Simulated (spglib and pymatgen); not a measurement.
Simulated powder pattern, Co Kα, λ = 1.79026 Å (kinematic, ideal powder, no thermal factors, no anomalous dispersion; the 14 strongest lines at most, above 1 %, up to 2θ = 90°):

```tsv
2θ (°)	I/Imax (%)
19.58	3.3
24.49	40
27.30	54
37.00	5.4
43.99	2.5
50.19	57
51.77	34
56.32	19
57.35	2.1
58.07	100
62.32	18
68.26	4.4
78.77	16
85.46	8.1
```

Question: Pick the candidate that matches the pattern.
A) K3LiSi4, Pnma (No. 62), a = 7.6738 Å, b = 9.7898 Å, c = 12.2952 Å, α = β = γ = 90.00°
B) Li(SiNi)6, P6/mmm (No. 191), a = b = 8.4421 Å, c = 7.5863 Å, α = β = 90.00°, γ = 120.00°
C) Nd3Si3Ni, Imm2 (No. 44), a = 4.0293 Å, b = 4.3299 Å, c = 18.0058 Å, α = β = γ = 90.00°
D) ErSiNi3, I4mm (No. 107), a = b = 3.7838 Å, c = 10.0818 Å, α = β = γ = 90.00°

Answer: B, Li(SiNi)6, P6/mmm (No. 191), a = b = 8.4421 Å, c = 7.5863 Å, α = β = 90.00°, γ = 120.00°

Other candidates: ErSiNi3, DFT-relaxed, Materials Project mp-1225459; Nd3Si3Ni, DFT-relaxed, Materials Project mp-1220236; K3LiSi4, DFT-relaxed, Materials Project mp-28316.

The structure is the DFT-relaxed one (GGA, GGA+U or r2SCAN) of Materials Project entry mp-15950. Analysis: spglib and pymatgen, 0.01 Å.
